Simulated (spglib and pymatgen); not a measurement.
NaGeAu in Imm2

Space group Imm2 (No. 44); a = 4.415 Å, b = 7.219 Å, c = 7.560 Å, α = β = γ = 90.00°

```
atom  site  symmetry       x       y       z
----  ----  --------  ------  ------  ------
Na      2b       mm2  0.5000  0.0000  0.2163
Na      2a       mm2  0.0000  0.0000  0.5940
Ge      4d       m..  0.0000  0.3236  0.3230
Au      4d       m..  0.0000  0.2057  0.0008
```

Question: Decompose the zone-centre vibrations into irreducible representations and say which are IR or Raman active.

Answer: Point group mm2, 6 atoms in the primitive cell, 18 modes. Γ = 6A1 + 2A2 + 4B1 + 6B2. Acoustic: A1 + B1 + B2. IR active: 5A1 + 3B1 + 5B2. Raman active: 5A1 + 2A2 + 3B1 + 5B2. Silent: none. (Labels as in phonopy's character tables, standard setting.)

Question: Which tensor components does the point group allow?

Answer: 
```
Item                                                                                    Value
------------------------  -------------------------------------------------------------------
Point group                                                                               mm2
Centre of inversion                                                                        no
Chiral (Sohncke) group                                                                     no
Spontaneous polarisation                                                allowed, components z
Dielectric tensor                                       3 independent; non-zero ε11, ε22, ε33
Piezoelectric tensor                          5 independent; non-zero d15, d24, d31, d32, d33
Elastic tensor            9 independent; non-zero C11, C12, C13, C22, C23, C33, C44, C55, C66
```

(Cartesian frame: a along x, b in the xy plane; Voigt indices.)

Coordinates from mp-9249 of the Materials Project (computed, not measured). By spglib and pymatgen, symprec 0.01 Å.
